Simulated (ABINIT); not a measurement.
## Converging shifted k-point meshes: LiF (I4mm, 2 atoms in the cell)

```
LiF
1.0
    0.00000     2.02104     2.02104
    2.02104     0.00000     2.02104
    2.02104     2.02104     0.00000
Li F
1 1
Direct
  0.01237   0.01237   0.98763
  0.50000   0.50000   0.50000
```

Computed with PBE, norm-conserving pseudopotentials (PseudoDojo nc-sr-05 PBE standard) (plane waves; ABINIT 10.0.3).

Base settings: pseudos = [Li.upf, F.upf]; ecut = 42 Ha; ixc = 11; occopt = 3; tsmear = 0.05 eV; ngkpt = 7 7 7; nshiftk = 1; shiftk = 0 0 0; potentials = PseudoDojo nc-sr-05 PBE standard; nband = 10.

In this ladder: shiftk = 0.5 0.5 0.5.

Shifted meshes do not hold Γ, so a gap read on them misses any band edge there.

Only quantities that move along the ladder and can be compared are tabulated.

The count of work is k-points × plane waves × bands × iterations; it is no time. Core times come from one kind of shared machine, to one figure; runs under 30 s give none.

The starting cell has typed, rounded lattice constants, without a prior relaxation at this level. Its lattice was rescaled by up to half a per cent. One atom was moved a little off its site on purpose.

```csv
ngkpt,free energy less the last step's (meV/atom),pressure (GPa),gap on the mesh (eV),count of work / last,core time / last (rough)
2 2 2,-1.59,0.95,10.406,0.0011,–
3 3 3,0.03,1.08,9.792,0.0036,–
4 4 4,0.00,1.08,9.491,0.0072,–
5 5 5,0.00,1.08,9.332,0.014,–
6 6 6,0.00,1.08,9.241,0.023,–
7 7 7,0.00,1.08,9.184,0.036,0.07
8 8 8,0.00,1.08,9.146,0.052,0.07
9 9 9,0.00,1.08,9.120,0.074,0.05
10 10 10,0.00,1.08,9.100,0.099,0.1
11 11 11,0.00,1.08,9.086,0.13,0.10
12 12 12,0.00,1.08,9.075,0.17,0.2
15 15 15,0.00,1.08,9.054,0.32,0.4
18 18 18,0.00,1.08,9.043,0.55,0.5
22 22 22,0.00,1.08,9.034,1.0,1
```

Coarsest ngkpt that holds the free energy within 1 meV/atom of the last step, with all finer ones: 3 3 3, at 0.0036 of the last step's count of work; the step before is off by 1.6 meV/atom.

Coarsest ngkpt that holds the pressure within 0.05 GPa of the last step, with all finer ones: 3 3 3, at 0.0036 of the last step's count of work; the step before is off by 0.13 GPa.
